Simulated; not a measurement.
**ThGe (Fm-3m): phonons at finite temperature**

How do the phonons of ThGe change with temperature at fixed cell?

Method: DFT PBE, scalar-relativistic, plane waves, norm-conserving pseudopotentials (unnamed code's own file for Th).

## 1. Set-up

Symmetry: Fm-3m, No. 225, cubic system. Conventional cell: a = 6.046 Å, b = 6.046 Å, c = 6.046 Å, α = 90.00°, β = 90.00°, γ = 90.00°. Nearest to Th lie 6 Ge at 3.02 Å. Nearest to Ge lie 6 Th at 3.02 Å. Farther neighbours are not listed.

## 2. A first coarse run

Before spending time, one coarse run tells the gap and the pressure of the starting cell.

Input file input.yaml:

```yaml
crystal:
  lattice:
    - [0.0, 3.023, 3.023]
    - [3.023, 0.0, 3.023]
    - [3.023, 3.023, 0.0]
  atoms:
    - { symbol: Th, position: [0.5, 0.5, 0.5] }
    - { symbol: Ge, position: [0.0, 0.0, 0.0] }
kpoints:
  mp_grid: { grid: [6, 6, 6] }
hamiltonian:
  xc: pbe
  pseudopotentials: { kind: nc, accuracy: standard }
scf:
  occupations: { method: gaussian, width: 0.1 }
  lower_state_search: "off"
output:
  forces: true
  stress: true
  eigenvalues: true
```

Command:

```bash
> dft run input.yaml --threads 18 --pin off --max-ram 92160MiB --backend cuda --events-out ev --progress --plain --runs-dir out --max-vram 78GiB
```

Numbers of over 12 decimals in the logs are rounded to 6 here.

The program printed:

```text
Engine: dft, aarch64-unknown-linux-gnu
Pseudopotentials: kind: nc
Pseudopotential: Th, nc, valence charge 22, recommended cutoff 950 eV (normal), Th.nc.paw
Pseudopotential: Ge, nc, valence charge 14, recommended cutoff 1061.244064 eV (normal), Ge.nc.paw (PseudoDojo's, or run here from an input of PseudoDojo's; its table is named by hamiltonian.pseudopotentials.accuracy)
Functional definition: PBE
  parameter kappa = 0.804
  parameter beta = 0.066725
  exchange = pbe_x(kappa = kappa, mu = beta*pi^2/3)
  correlation = pbe_c(beta = beta)
device memory: the entry about to start is reckoned to put 1.6 GiB on a device that reports 141.0 GiB free (of which the cap on the GPU budget leaves the run 78.0 GiB)
GPU FFT provider: cuFFT
GPU libraries: cuBLAS 13.8.1, cuFFT 12.4.0, cuSOLVER 12.3.2
GPU matrix products: emulated (plane waves: as basis.precision tells), large ones in fixed point in workspaces of 1.00 GiB
Crystal: 2 atoms, lattice volume = 55.252 Å³
Basis set: ecut = 1061.244064 eV, 4285 PW (Γ), exchange–correlation on 96×96×96 points (8 copies of the dense FFT grid, shifted against one another)
Bands: 22, of which v1, the nominal top of the filled ones, is band 18 counted from 1 (17 counted from 0)
Symmetry: 48 space group operations
Space group: Fm-3m (ITA 225), of the structure as read, at distance tolerance 3.8e-5 Å
k-points: 16 of 216
Non-local potential: Th, projectors of the file, l = 0: 2, l = 1: 2, l = 2: 2, l = 3: 2
Non-local potential: Ge, projectors of the file, l = 0: 2, l = 1: 2, l = 2: 2
Initial density: superposition of atomic densities (chi_scale 0.1, normalization cell, long waves kept (reshape's long-wave potential 0.00 eV rms))
Initial wavefunctions: pseudopotential atomic-orbital guess
GPU buffer pool allocated for 110592 grid points (all kernels)
GPU transforms: local potential and band sums: pruned to the plane-wave sphere, on 45×45×45
Functional: x = pbe(κ = 0.804, μ = 0.219515), c = pbe(β = 0.066725)
SCF iter   1: F=—  HF=-7152.731704 eV  |F-HF|=—  |Δ(HF+E_count)|=         —  Δρ=4.69e-2  dr2=1.01e0  ethr=3.10e-3  ⟨swp⟩=5.5  Hψ=1507  notcnv=0
preconditioner: auto → Kerker (q_TF=auto, 2.540 Å⁻¹)  [metal: Δε(μ)=0.100 eV  Ē_g=15.503 eV  σ=0.100 eV  W_gap=0.44  n_scr=14 (ndim 8)  ℏωp=24.5 eV  f_vac=0.000  D(μ)=1.12/eV (n_scr^D=8)]
SCF iter   2: F=—  HF=-7152.420165 eV  |F-HF|=—  |Δ(HF+E_count)|=   3.12e-1  Δρ=2.29e-2  dr2=2.46e-1  ethr=2.82e-3  ⟨swp⟩=3.9  Hψ=770  notcnv=0
SCF iter   3: F=—  HF=-7152.345358 eV  |F-HF|=—  |Δ(HF+E_count)|=   7.48e-2  Δρ=5.29e-3  dr2=1.02e-2  ethr=6.83e-4  ⟨swp⟩=3.1  Hψ=670  notcnv=0
SCF iter   4: F=—  HF=-7152.345929 eV  |F-HF|=—  |Δ(HF+E_count)|=   5.71e-4  Δρ=1.22e-3  dr2=5.07e-4  ethr=2.84e-5  ⟨swp⟩=2.0  Hψ=649  notcnv=0
SCF iter   5: F=—  HF=-7152.346309 eV  |F-HF|=—  |Δ(HF+E_count)|=   3.80e-4  Δρ=1.68e-4  dr2=1.99e-5  ethr=1.41e-6  ⟨swp⟩=2.0  Hψ=456  notcnv=0
SCF iter   6: F=—  HF=-7152.346841 eV  |F-HF|=—  |Δ(HF+E_count)|=   5.32e-4  Δρ=6.93e-5  dr2=3.38e-6  ethr=5.52e-8  ⟨swp⟩=2.6  Hψ=555  notcnv=0
SCF iter   7: F=-7152.346842 eV  HF=-7152.346842 eV  |F-HF|=1.28e-8  |Δ(HF+E_count)|=   5.68e-7  Δρ=1.35e-5  dr2=5.87e-8  ethr=2.78e-10  ⟨swp⟩=8.6  Hψ=2716  notcnv=0
SCF 1 converged in 7 iterations: F = -7152.346842 eV  dr2 = 5.87e-8
SCF converged after 7 iterations
Free energy (F): -7152.346842 eV
Harris-Foulkes:  -7152.346842 eV  (|F-HF|=1.28e-8)
Internal energy: -7152.343234 eV  (E = F + TS)
E sigma→0 (E₀):  -7152.345038 eV
Entropy (-TS):   -0.003607 eV (-1.804 meV/atom)
Fermi energy:    14.446516 eV
--- Per-component energies (eV) ---
  E_band       = -758.375033
  E_kinetic    = 3494.379790
  E_local      = -5087.761335  (includes V_loc(G=0)·N_el)
  E_nonlocal   = -1668.253298
  E_hartree    = 1704.922223
  E_xc         = -1083.557117
  E_vxc        = -906.578574  (∫ρ·V_xc dr)
  E_ewald      = -4512.073498
  E_smearing   = -0.003607  (= −TS)
  E_closure    = -0.000000  (closes the sum)
  Σ components = -7152.346842   (vs F -7152.346842, Δ=0.00e0)
--- Forces (eV/Å), atoms counted from 1 ---
  atom   1  Th     0.00000000     0.00000000     0.00000000
  atom   2  Ge     0.00000000    -0.00000000     0.00000000
  max |Σ_I F_I| component: 3.86e-24 eV/Å
--- Stress (GPa, compression-positive) ---
        1.947990       0.000000      -0.000000
        0.000000       1.947990       0.000000
       -0.000000       0.000000       1.947990
  P = ⅓ Tr σ = 1.9480 GPa (19.480 kbar)
--- Band table (eV; the first three rows and the last of 16) ---
  k-point 0: bands = [... 14 lower, 5.5629, 14.5556, 14.5556, 14.5556, 15.3658, 15.3658, 15.3658, 16.0190]
  k-point 1: bands = [... 14 lower, 6.0529, 13.3181, 13.8741, 13.8741, 15.2486, 15.6750, 15.6750, 16.5990]
  k-point 2: bands = [... 14 lower, 7.1765, 11.5665, 13.0409, 13.0409, 15.5084, 16.1738, 16.1738, 16.8992]
  k-point 15: bands = [... 14 lower, 6.8309, 12.9669, 13.3138, 13.6074, 15.2963, 16.2937, 16.6791, 16.7582]
```

Run time: 1 s. Hardware: 1 × NVIDIA GB200 with 18 threads of Arm Neoverse V2, shared host; peak memory 1 GiB; 1.5 s of CPU time.

This step gave:

- pressure: 1.948 GPa
- volume per atom: 27.63 Å³/atom
- gap on the k-mesh: 0 eV

The start is under 1.9 GPa at this level and looks like a metal on this mesh.

## 3. The given cell once more, occupations Gaussian, smearing width 0.1 eV

The cell is kept at the size of the database entry and symmetry fixes every atom, so there is nothing to relax; the run only refines mesh or occupations.

input.yaml, as its differences from that of step 2:

```diff
@@ -9,3 +9,3 @@
 kpoints:
-  mp_grid: { grid: [6, 6, 6] }
+  mp_grid: { grid: [12, 12, 12] }
 hamiltonian:
```

The mesh is denser.

The program printed:

```text
[...]
GPU FFT provider: cuFFT
GPU libraries: cuBLAS 13.8.1, cuFFT 12.4.0, cuSOLVER 12.3.2
[...]
Crystal: 2 atoms, lattice volume = 55.252 Å³
Basis set: ecut = 1061.244064 eV, 4285 PW (Γ), exchange–correlation on 96×96×96 points (8 copies of the dense FFT grid, shifted against one another)
Bands: 22, of which v1, the nominal top of the filled ones, is band 18 counted from 1 (17 counted from 0)
Symmetry: 48 space group operations
[...]
k-points: 72 of 1728
[...]
GPU buffer pool allocated for 110592 grid points (all kernels)
[...]
SCF iter   1: F=—  HF=-7152.745975 eV  |F-HF|=—  |Δ(HF+E_count)|=         —  Δρ=4.68e-2  dr2=1.01e0  ethr=3.10e-3  ⟨swp⟩=5.6  Hψ=6796  notcnv=0
[...]
SCF iter   7: F=-7152.360482 eV  HF=-7152.360482 eV  |F-HF|=1.42e-8  |Δ(HF+E_count)|=   4.32e-7  Δρ=1.05e-5  dr2=5.15e-8  ethr=2.78e-10  ⟨swp⟩=9.1  Hψ=11474  notcnv=0
SCF 1 converged in 7 iterations: F = -7152.360482 eV  dr2 = 5.15e-8
SCF converged after 7 iterations
Free energy (F): -7152.360482 eV
[...]
Internal energy: -7152.356518 eV  (E = F + TS)
E sigma→0 (E₀):  -7152.358500 eV
Entropy (-TS):   -0.003964 eV (-1.982 meV/atom)
Fermi energy:    14.419547 eV
[...]
--- Stress (GPa, compression-positive) ---
        1.850886       0.000000       0.000000
        0.000000       1.850886       0.000000
        0.000000      -0.000000       1.850886
  P = ⅓ Tr σ = 1.8509 GPa (18.509 kbar)
--- Band table (eV; the first three rows and the last of 72) ---
  k-point 0: bands = [... 14 lower, 5.5572, 14.5499, 14.5499, 14.5499, 15.3649, 15.3649, 15.3649, 16.0146]
  k-point 1: bands = [... 14 lower, 5.6860, 14.1446, 14.3267, 14.3267, 15.3049, 15.4584, 15.4584, 16.2448]
  k-point 2: bands = [... 14 lower, 6.0468, 13.3141, 13.8697, 13.8697, 15.2459, 15.6731, 15.6731, 16.5943]
  k-point 71: bands = [... 14 lower, 6.9819, 12.5189, 13.4150, 13.4150, 15.8579, 15.8579, 16.7090, 16.7090]
```

Elapsed: 1.3 s, on 1 × NVIDIA GB200 with 18 threads; peak memory 0.98 GiB.

Numbers from this step:

```
pressure : 1.851 GPa
```

The static pressure at this volume is 1.9 GPa, so this functional's own equilibrium cell is larger.

## 4. Single point at the given cell, occupations Methfessel-Paxton, smearing width 0.2 eV

The cell is kept at the size of the database entry and symmetry fixes every atom, so there is nothing to relax; the run only refines mesh or occupations.

input.yaml, as its differences from that of step 3:

```diff
@@ -14,3 +14,3 @@
 scf:
-  occupations: { method: gaussian, width: 0.1 }
+  occupations: { method: methfessel_paxton, width: 0.2 }
   lower_state_search: "off"
```

The program printed:

```text
[...]
GPU FFT provider: cuFFT
GPU libraries: cuBLAS 13.8.1, cuFFT 12.4.0, cuSOLVER 12.3.2
[...]
Crystal: 2 atoms, lattice volume = 55.252 Å³
Basis set: ecut = 1061.244064 eV, 4285 PW (Γ), exchange–correlation on 96×96×96 points (8 copies of the dense FFT grid, shifted against one another)
Bands: 22, of which v1, the nominal top of the filled ones, is band 18 counted from 1 (17 counted from 0)
Symmetry: 48 space group operations
[...]
k-points: 72 of 1728
[...]
GPU buffer pool allocated for 110592 grid points (all kernels)
[...]
SCF iter   1: F=—  HF=-7152.743786 eV  |F-HF|=—  |Δ(HF+E_count)|=         —  Δρ=4.68e-2  dr2=1.01e0  ethr=3.10e-3  ⟨swp⟩=4.5  Hψ=6349  notcnv=0
[...]
SCF iter   7: F=-7152.358702 eV  HF=-7152.358702 eV  |F-HF|=1.39e-8  |Δ(HF+E_count)|=   4.43e-7  S|Δr|=    0.00e0  Δρ=1.41e-5  dr2=6.27e-8  ethr=2.78e-10  ⟨swp⟩=9.6  Hψ=11747  notcnv=0
SCF 1 converged in 7 iterations: F = -7152.358702 eV  dr2 = 6.27e-8
SCF converged after 7 iterations
Stability not checked: this state was not tested for a lower state beside it, because cold or Methfessel-Paxton smearing, or corrected tetrahedra, fill the levels in a way that the test cannot read (fill_not_monotonic; see scf.lower_state_search)
Free energy (F): -7152.358702 eV
[...]
Internal energy: -7152.358687 eV  (E = F + TS)
E sigma→0 (E₀):  -7152.358698 eV
Entropy (-TS):   -0.000015 eV (-0.007 meV/atom)
Fermi energy:    14.416618 eV
Step filling:    the computed levels leave a gap of 0.0353 eV = 0.2 smearing widths at the electron count; against every level under it full and every level over it empty, smearing changes F+E_penalty+E_count by -0.165 meV and its σ→0 estimate by -0.161 meV
[...]
--- Stress (GPa, compression-positive) ---
        1.850030      -0.000000       0.000000
       -0.000000       1.850030      -0.000000
        0.000000      -0.000000       1.850030
  P = ⅓ Tr σ = 1.8500 GPa (18.500 kbar)
--- Band table (eV; the first three rows and the last of 72) ---
  k-point 0: bands = [... 14 lower, 5.5574, 14.5498, 14.5498, 14.5498, 15.3647, 15.3647, 15.3647, 16.0140]
  k-point 1: bands = [... 14 lower, 5.6862, 14.1445, 14.3266, 14.3266, 15.3046, 15.4582, 15.4582, 16.2442]
  k-point 2: bands = [... 14 lower, 6.0471, 13.3141, 13.8696, 13.8696, 15.2456, 15.6729, 15.6729, 16.5936]
  k-point 71: bands = [... 14 lower, 6.9822, 12.5190, 13.4150, 13.4150, 15.8574, 15.8574, 16.7082, 16.7082]
```

Run time: 1.4 s. Hardware: 1 × NVIDIA GB200 with 18 threads; peak memory 1 GiB; 2.9 s of CPU time.

Numbers from this step:

- pressure: 1.850 GPa

The static pressure at this volume is 1.9 GPa, so this functional's own equilibrium cell is larger.

## 5. Sampling the crystal at temperature

Displacements are drawn from a Gaussian whose width depends on temperature, the forces on them update the Gaussian until it is self-consistent, and the free energy's curvature decides stability.

input.yaml, the sections that differ from step 4:

```yaml
output:
  stress: true
  eigenvalues: true
phonons:
  method: fd
  supercell: [2, 2, 2]
  temperatures: { t_max: 400, t_step: 50 }
  qpath:
    path:
      - [[0.0, 0.0, 0.0], [0.5, 0.0, 0.5], [0.5, 0.25, 0.75], [0.375, 0.375, 0.75], [0.0, 0.0, 0.0], [0.5, 0.5, 0.5], [0.625, 0.25, 0.625], [0.5, 0.25, 0.75], [0.5, 0.5, 0.5], [0.375, 0.375, 0.75]]
      - [[0.625, 0.25, 0.625], [0.5, 0.0, 0.5]]
    npoints: 10
  self_consistent:
    temperatures: [0.0, 100.0, 300.0, 800.0]
    max_frames: 56
    max_frequency_error: 2.0
  dielectric: false
  interpolated_qmesh: [11, 11, 11]
# crystal, kpoints, hamiltonian, scf: as in step 4
```

The program printed:

```text
[...]
Crystal: 16 atoms, lattice volume = 442.012 Å³
Basis set: ecut = 1061.244064 eV, 34621 PW (Γ), exchange–correlation on 192×192×192 points (8 copies of the dense FFT grid, shifted against one another)
Bands: 176, of which v1, the nominal top of the filled ones, is band 144 counted from 1 (143 counted from 0)
Symmetry: 384 space group operations
k-points: 16 of 216
[...]
SCF iter   1: F=—  HF=-57218.869617 eV  |F-HF|=—  |Δ(HF+E_count)|=         —  Δρ=5.96e-8  dr2=1.06e-11  ethr=1.00e-12  ⟨swp⟩=3.0  Hψ=7091  notcnv=0
[...]
SCF iter   2: F=-57218.869617 eV  HF=-57218.869617 eV  |F-HF|=3.64e-11  |Δ(HF+E_count)|=    0.00e0  S|Δr|=    0.00e0  Δρ=3.07e-8  dr2=3.00e-12  ethr=1.00e-12  ⟨swp⟩=7.1  Hψ=9202  notcnv=0
SCF 1 converged in 2 iterations: F = -57218.869617 eV  dr2 = 3.00e-12
phonons: the bands overlap, so this run is a metal and interpolates without the dipole-dipole term. If the crystal is really an insulator or semiconductor, its LO-TO splitting is missing
concurrent solve slots: 8 of 9 are kept, ahead of what memory takes: no pass of the eigensolver takes more rounds on 8
[...]
Symmetry: 8 space group operations
k-points: 30 of 216 (time reversal used)
[...]
iter 1 solved again at ethr=1.14e-8 eV; its pass at ethr=3.10e-3 eV (dr2=3.29e-5 eV) is discarded
[...]
SCF iter   8: F=-57218.869597 eV  HF=-57218.869597 eV  |F-HF|=0.00e0  |Δ(HF+E_count)|=  3.64e-11  S|Δr|=    0.00e0  Δρ=2.82e-8  dr2=3.67e-12  ethr=1.00e-12  ⟨swp⟩=20.7  Hψ=49941  notcnv=0
SCF 2 converged in 8 iterations: F = -57218.869597 eV  dr2 = 3.67e-12
[...]
SCF iter   8: F=-57218.869591 eV  HF=-57218.869591 eV  |F-HF|=0.00e0  |Δ(HF+E_count)|=  7.28e-12  S|Δr|=    0.00e0  Δρ=2.65e-8  dr2=3.87e-12  ethr=1.00e-12  ⟨swp⟩=21.5  Hψ=50849  notcnv=0
SCF 3 converged in 8 iterations: F = -57218.869591 eV  dr2 = 3.87e-12
── the supercell at rest and the probe, ahead of the frames of phonons at temperature ──
[...]
SCF iter   1: F=—  HF=-57221.932093 eV  |F-HF|=—  |Δ(HF+E_count)|=         —  Δρ=4.67e-2  dr2=8.17e0  ethr=3.10e-3  ⟨swp⟩=6.0  Hψ=68187  notcnv=0
[...]
SCF iter   3: F=—  HF=-57218.865328 eV  |F-HF|=—  |Δ(HF+E_count)|=   6.01e-1  S|Δr|=    0.00e0  Δρ=5.67e-3  dr2=7.28e-2  ethr=6.77e-4  ⟨swp⟩=2.7  Hψ=28770  notcnv=0  defer=1664
[...]
--- Phonons at temperature: the self-consistent harmonic approximation ---
[...]
pressure +0.0021 ± 0.0028 GPa; with it, by the rings' own mean, 2.4547 ± 0.0130, so that the ions' motion makes +0.6046: by the supercell's own 45 modes alone, as the Gaussian's
      mean square displacement, over the three axes, of site 1 from 0, Ge, the most changed: 0.01551 ± 0.00008 Å², of which +0.00033 beyond the Gaussian's
      softest frequency by how far the rings' centres move (above zero always: no sign of whether the crystal stands): 63.85 ± 0.07 cm⁻¹ at q 0.5000 0.5000 0.0000
    frequencies (cm⁻¹; below zero: imaginary; ±: error) of the harmonic crystal, of the Gaussian, of the free energy's second derivatives, each in its own ascending order
      q 0.0000 0.0000 0.0000
           156.35      157.87 ±  0.25      155.90 ±  0.25
           156.35      157.87 ±  0.25      155.90 ±  0.25
           156.35      157.87 ±  0.25      155.90 ±  0.25
      q 0.0000 0.0000 0.5000, and 3 like it
            92.59       93.03 ±  0.05       91.77 ±  0.05
            92.59       93.03 ±  0.05       91.77 ±  0.05
           128.21      128.09 ±  0.09      127.41 ±  0.09
           155.11      156.02 ±  0.05      154.19 ±  0.06
           155.11      156.02 ±  0.05      154.19 ±  0.06
           181.00      181.54 ±  0.12      179.92 ±  0.12
      q 0.0000 0.5000 0.5000, and 2 like it
            65.14       63.91 ±  0.06       63.89 ±  0.06
            65.14       63.91 ±  0.06       63.89 ±  0.06
            79.60       78.55 ±  0.11       78.52 ±  0.10
           162.44      164.08 ±  0.06      162.34 ±  0.07
           162.44      164.08 ±  0.06      162.34 ±  0.07
           171.38      172.99 ±  0.06      171.43 ±  0.06
  at 800 K
    the largest error of a frequency is 0.34 times what was asked for; the fitted model misses 1.7 % of the forces, every mode counted alike and far frames for less, of frames that it was not fitted to; the frames count as 15.9 of this Gaussian
    softest of the free energy's second derivatives: 61.50 ± 0.43 cm⁻¹ at q 0.0000 0.5000 0.5000; ahead of this temperature's last population 61.28
    the crystal stands in this phase at this temperature, as far as these wave vectors tell
    the ions' mean positions are those at rest
    free energy -7153.005570 ± 0.000192 eV a cell, of which vibrations -0.646868; entropy 128.125 ± 0.074 J/(mol·K) of cells
      by the harmonic crystal on the mesh of its thermodynamic functions, with what the supercell's own 45 modes hold beyond it; by those alone vibrations -0.587697, entropy 117.889
      a free energy on a mesh is no bound; the supercell's own free energy is the best Gaussian's, an upper bound on the crystal's: what lies beyond it on the fitted surface stands below, to be added
    pressure 3.3668 ± 0.0149 GPa; at rest 1.8501, so that the ions' motion makes +1.5167
      stress (GPa, positive in compression): xx 3.3668 ± 0.0149, yy 3.3668 ± 0.0149, zz 3.3668 ± 0.0149, yz 0.0000 ± 0.0000, xz -0.0000 ± 0.0000, xy 0.0000 ± 0.0000
      by the supercell's own 45 modes alone, which lack the rigid motions: in the warmth about 1/16 of what the motion makes, which no ± holds; not to be laid beside figures on a mesh
    beyond the Gaussian, in the hollow that it stands in and those that the ions reach from there, by exact statistics on the surface that is fitted to the frames (rings of 2 beads):
      free energy -0.002909 ± 0.000192 eV a cell
      leaving out a pair of frames, or group of many, changes the fitted energy by up to 0.03 k_B T, T the rings' temperature (one standard deviation); of these ± those of the frequencies lack the bias that few frames leave, and those of the mean squares the mean places' part of it
[...]
q 0.0000 0.0000 0.0000
           156.35      161.01 ±  0.32      155.88 ±  0.44
           156.35      161.01 ±  0.32      155.88 ±  0.44
           156.35      161.01 ±  0.32      155.88 ±  0.44
      q 0.0000 0.0000 0.5000, and 3 like it
            92.59       93.48 ±  0.24       90.27 ±  0.31
            92.59       93.48 ±  0.24       90.27 ±  0.31
           128.21      127.17 ±  0.33      125.40 ±  0.36
           155.11      157.28 ±  0.32      152.55 ±  0.43
           155.11      157.28 ±  0.32      152.55 ±  0.43
           181.00      182.09 ±  0.42      177.87 ±  0.52
      q 0.0000 0.5000 0.5000, and 2 like it
            65.14       61.55 ±  0.45       61.50 ±  0.43
            65.14       61.55 ±  0.45       61.50 ±  0.43
            79.60       76.58 ±  0.67       76.50 ±  0.66
           162.44      166.35 ±  0.29      161.79 ±  0.40
           162.44      166.35 ±  0.29      161.79 ±  0.40
           171.38      174.81 ±  0.39      170.69 ±  0.49
```

Wall time 12 min (1 × NVIDIA GB200 with 18 threads); peak memory 3.5 GiB; 3 h of CPU time.

This step gave:

| Item | Value |
| --- | --- |
| point group | m-3m |
| frames solved | 40 |
| pressure of the lattice at rest | 1.850 GPa |

(Continued in part 2 of 2.)

[Logs are printed without paths, hosts, clocks, repeated set-up lines and the standing remarks that a program may print on its own settings, such as how far it seeks lower states.]

[Hosts, paths, dates, database ids (printed as entryN), source tags and the programs' standing remarks are cut or masked in the printed files.]

[A step with changed settings may run another functional than the one named; its input shows which.]

[Pressures of single members of a volume series are the stress at the run's cutoff; with an incomplete basis they can lie off −dE/dV of the same runs, and they are not shown converged.]
